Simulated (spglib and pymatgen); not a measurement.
## GaCuSnSe4 in I-4

Space group I-4 (No. 82); a = b = 5.6791 Å, c = 11.3092 Å, α = β = γ = 90.00°

```tsv
atom	site	symmetry	x	y	z
Ga	2c	-4..	0.0000	0.5000	0.2500
Cu	2d	-4..	0.5000	0.0000	0.2500
Sn	2b	-4..	0.0000	0.0000	0.5000
Se	8g	1	0.2713	0.2670	0.3736
```

Task: State what symmetry allows for the dielectric, piezoelectric and elastic tensors.

Result: 
| Item | Value |
|---|---|
| Point group | -4 |
| Centre of inversion | no |
| Chiral (Sohncke) group | no |
| Spontaneous polarisation | forbidden |
| Dielectric tensor | 2 independent; non-zero ε11, ε22, ε33 |
| Piezoelectric tensor | 4 independent; non-zero d14, d15, d24, d25, d31, d32, d36 |
| Elastic tensor | 7 independent; non-zero C11, C12, C13, C16, C22, C23, C26, C33, C44, C55, C66 |

(Cartesian frame: a along x, b in the xy plane; Voigt indices.)

Structure: Materials Project mp-1224922, relaxed with DFT. (spglib and pymatgen; tolerance 0.01 Å.)
